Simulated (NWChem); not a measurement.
```tsv
	SMILES	formula	geometry optimised at
A	C1(CC(=O)[SiH2]1)=O	C3H4O2Si	PBE-D3(BJ)/def2-SVP
B	[CH3][AlH2]	CH5Al	PBE0/def2-SVP
C	FC(F)/C=C\F	C3H3F3	B3LYP/6-31G* (spherical d)
D	F[Si]Cl	SiClF, singlet	PBE-D3(BJ)/def2-SVP
```

Rank by dipole moment, lowest first, as NWChem gives it at PBE/6-31G*. Flexible species stand in one conformer each, which need not be the lowest.

A (0.17 D), B (0.86 D), D (1.25 D), C (1.96 D)
